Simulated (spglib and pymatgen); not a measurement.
Space group Cmcm (No. 63); a = 4.1159 Å, b = 14.6809 Å, c = 17.2435 Å, α = β = γ = 90.00°

| atom | site | symmetry | x | y | z |
|---|---|---|---|---|---|
| Cs | 4c | m2m | 0.0000 | 0.0611 | 0.7500 |
| Tm | 8f | m.. | 0.0000 | 0.1924 | 0.0916 |
| Cu | 8f | m.. | 0.0000 | 0.4171 | 0.0330 |
| Cu | 4c | m2m | 0.0000 | 0.6558 | 0.2500 |
| Se | 8f | m.. | 0.0000 | 0.5628 | 0.1121 |
| Se | 8f | m.. | 0.0000 | 0.1697 | 0.5698 |
| Se | 4c | m2m | 0.0000 | 0.2381 | 0.2500 |

Problem. Which reflections appear in the electron diffraction pattern down [011]?

Solution. one of each Friedel pair, out to 0.54 1/Å (kinematic intensities, thin crystal, no double diffraction; above 0.5 % of the strongest):

```json
[
 {"hkl": "0 2 -2", "g (1/Å)": "0.179", "d (Å)": "5.589", "I (%)": "1.3"},
 {"hkl": "200", "g (1/Å)": "0.486", "d (Å)": "2.058", "I (%)": "100"},
 {"hkl": "1 5 -5", "g (1/Å)": "0.509", "d (Å)": "1.965", "I (%)": "4.8"},
 {"hkl": "1 -5 5", "g (1/Å)": "0.509", "d (Å)": "1.965", "I (%)": "4.8"},
 {"hkl": "0 6 -6", "g (1/Å)": "0.537", "d (Å)": "1.863", "I (%)": "2.5"}
]
```

Structure: Materials Project mp-581749, relaxed with DFT. (spglib and pymatgen; tolerance 0.01 Å.)
